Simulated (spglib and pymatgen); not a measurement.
**BePd₂: a form to analyse**

A powder of BePd2 is tetragonal.

Simulated powder pattern, Cu Kα, λ = 1.54184 Å (kinematic, ideal powder, no thermal factors, no anomalous dispersion; the 18 strongest lines at most, above 1 %, up to 2θ = 90°):

| 2θ (°) | I/Imax (%) |
|---|---|
| 18.05 | 11 |
| 33.80 | 79 |
| 36.57 | 34 |
| 42.90 | 100 |
| 46.64 | 47 |
| 50.41 | 3.0 |
| 56.15 | 5.7 |
| 57.62 | 2.1 |
| 60.68 | 29 |
| 68.10 | 14 |
| 71.11 | 1.0 |
| 75.91 | 9.1 |
| 76.10 | 18 |
| 77.74 | 1.7 |
| 78.23 | 13 |
| 79.86 | 13 |
| 83.94 | 27 |

What lattice and cell parameters give these lines?

Centring I, a = 2.7538 Å, b = 2.7538 Å, c = 9.8278 Å, α = 90.00°, β = 90.00°, γ = 90.00°. Lines: 18.05° (002), 33.80° (101), 36.57° (004), 42.90° (103), 46.64° (110), 50.41° (112), 56.15° (006), 57.62° (105), 60.68° (114), 68.10° (200), 71.11° (202), 75.91° (116), 76.10° (107), 77.74° (008), 78.23° (211), 79.86° (204), 83.94° (213). The structure behind the pattern has space group I4/mmm (No. 139); the lines alone need not fix it.

Coordinates from mp-13452 of the Materials Project (computed, not measured). Analysis: spglib and pymatgen, 0.01 Å.
